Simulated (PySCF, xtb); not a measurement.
Cl2GeH, SMILES [Cl][GeH][Cl] (connectivity only; charge and spin as stated), charge +1, multiplicity 1.

GFN2-xTB run with xtb at its own geometry gives an orbital gap of 4.44 eV.

Geometry: r2SCAN-D4/def2-TZVP. The multiplicity is an assumed one; other spin states were not compared. The isomer is the one that the SMILES or the coordinates give; other isomers of the formula were not compared.

Q: What does M06-2X/def2-TZVPD in PySCF give? (An estimate is asked for; the answer gives what the named calculation found.)

A: gap 8.72 eV (levels -16.91 and -8.19 eV).
